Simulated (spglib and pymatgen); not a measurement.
This cell was written in a non-standard basis with a shifted origin.

```xyz
12
Lattice="2.8087 3.7158 -10.9951 -8.9831 1.8579 10.9951 6.1744 -1.8579 0.0000" Properties=species:S:1:pos:R:3 pbc="T T T"
Ho     1.8241     0.9988    -3.0638
Ho     1.8215     2.8567    -7.3052
Ho     4.9959    -0.8591    -0.4322
S     -2.4051     0.9988     2.1600
S     -0.0344     2.8567    -2.3272
S     -2.2467     0.9988     5.4876
S     -5.1881     2.8567     3.9664
S      3.0358     0.9988    -0.6929
S      0.2549     2.8567     1.0726
S     -2.7046     4.7146    -3.9656
Sc    -4.1690     2.8567     1.6344
Sc     5.0124     0.9988    -4.7782
```

Task: Determine the space group and list the independent atoms.

Result: Monoclinic, point group m, Pearson symbol mS24; the primitive cell holds 12 atoms. Sites, in one of the equivalent choices of origin:

Space group Cm (No. 8); a = 12.349 Å, b = 3.716 Å, c = 11.348 Å, α = γ = 90.00°, β = 104.33°

| atom | site | symmetry | x | y | z |
|---|---|---|---|---|---|
| Ho | 2a | m | 0.2998 | 0.0000 | 0.1852 |
| Ho | 2a | m | 0.1991 | 0.5000 | 0.8103 |
| Ho | 2a | m | 0.1111 | 0.0000 | 0.4245 |
| Sc | 2a | m | 0.3884 | 0.5000 | 0.5804 |
| Sc | 2a | m | 0.4992 | 0.5000 | 0.9972 |
| S | 2a | m | 0.4639 | 0.5000 | 0.2089 |
| S | 2a | m | 0.0335 | 0.0000 | 0.7851 |
| S | 2a | m | 0.2639 | 0.0000 | 0.6468 |
| S | 2a | m | 0.2464 | 0.5000 | 0.3575 |
| S | 2a | m | 0.1526 | 0.5000 | 0.0483 |
| S | 2a | m | 0.3455 | 0.0000 | 0.9494 |
| S | 2a | m | 0.4965 | 0.0000 | 0.5065 |

Coordinates from mp-1224056 of the Materials Project (computed, not measured). Analysis: spglib and pymatgen, 0.01 Å.
